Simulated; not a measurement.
Candidate structures and what became of them. [C3H9Ge]+. Multiplicity 1 throughout.

Atoms are numbered as in this geometry, which each start damages in one way:

```xyz
13

C     -0.4103     1.4735    -0.1897
C     -0.1906     0.0659    -0.0004
C     -1.2883    -0.8525     0.1233
Ge     1.6897    -0.6171     0.0382
H     -1.3920     1.7371    -0.5865
H     -0.3480     1.9132     0.8190
H      0.4040     1.9574    -0.7365
H     -2.2773    -0.4173    -0.0105
H     -1.1341    -1.6975    -0.5637
H     -1.2210    -1.3522     1.1015
H      1.6609    -1.9512     0.6910
H      2.0159    -0.6870    -1.4137
H      2.4912     0.4278     0.7280
```
Charge +1, spin multiplicity 1.

Calculation: PBE0/def2-TZVP, restricted.

|  | start | first stationary point | final structure | point group | ΔE (kcal/mol) |
|---|---|---|---|---|---|
| A | every atom displaced at random, sigma 0.10 A | minimum | same bonds | C1 | 48.4 |
| B | bond C3-H10 stretched by 0.9 A | minimum | same bonds | C1 | 48.4 |
| C | all coordinates scaled by 0.88 | minimum | same bonds | C1 | 48.4 |
| D | every atom displaced at random, sigma 0.20 A | minimum | same bonds | C1 | 48.4 |
| E | positions of C2 and Ge4 exchanged | minimum | lost C–C, C–C, Ge–H, Ge–H …; formed C–Ge, C–H, C–H, C–H … (bonds: 3 C–Ge, 9 C–H) | C3 | 0.0 |
| F | all coordinates scaled by 1.25 | minimum | same bonds | C1 | 48.4 |
| G | positions of C1 and Ge4 exchanged | minimum | same bonds | C1 | 48.4 |

ΔE is the electronic energy of the final structure above the lowest one found. Bonds are judged by distance (1.2 times the sum of covalent radii, 1.32 for bridging hydrogen, 1.5 where pieces are held stiffly; atoms across a flat four-ring of two O, N, S or halogen bridges, and doubly bridged s-block atoms, are not joined). A few starts can't show that the lowest structure is among them.
